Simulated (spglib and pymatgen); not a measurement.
Rb$_{2}$LiTbCl$_{6}$: a form to analyse

```cif
data_Cl24Li4Rb8Tb4
_chemical_formula_sum 'Rb8 Li4 Tb4 Cl24'
_space_group_name_H-M_alt 'Fm-3m'
_space_group_IT_number 225
_space_group_name_Hall '-F 4 2 3'
_cell_length_a 10.50241
_cell_length_b 10.50241
_cell_length_c 10.50241
_cell_angle_alpha 90.000
_cell_angle_beta 90.000
_cell_angle_gamma 90.000
loop_
_atom_site_label
_atom_site_type_symbol
_atom_site_symmetry_multiplicity
_atom_site_Wyckoff_symbol
_atom_site_fract_x
_atom_site_fract_y
_atom_site_fract_z
_atom_site_occupancy
Rb1 Rb 8 c 0.25000 0.25000 0.25000 1
Li1 Li 4 b 0.50000 0.50000 0.50000 1
Tb1 Tb 4 a 0.00000 0.00000 0.00000 1
Cl1 Cl 24 e 0.00000 0.00000 0.25207 1
```

### Question
Treat the ions as point charges Rb +1, Li +1, Tb +3, Cl -1: what are the Madelung potentials and the lattice sum per formula unit?

### Answer
Ewald energy -72.25 eV per Rb2LiTbCl6 (-6971 kJ/mol). Potentials: Rb (8c) -7.39 V, Li (4b) -12.39 V, Tb (4a) -21.55 V, Cl (24e) 8.78 V (zero of potential: the cell average). This is the point-charge term alone, without repulsion, polarisation or covalency.

Structure: Materials Project mp-1113974, relaxed with DFT. By spglib and pymatgen, symprec 0.01 Å.
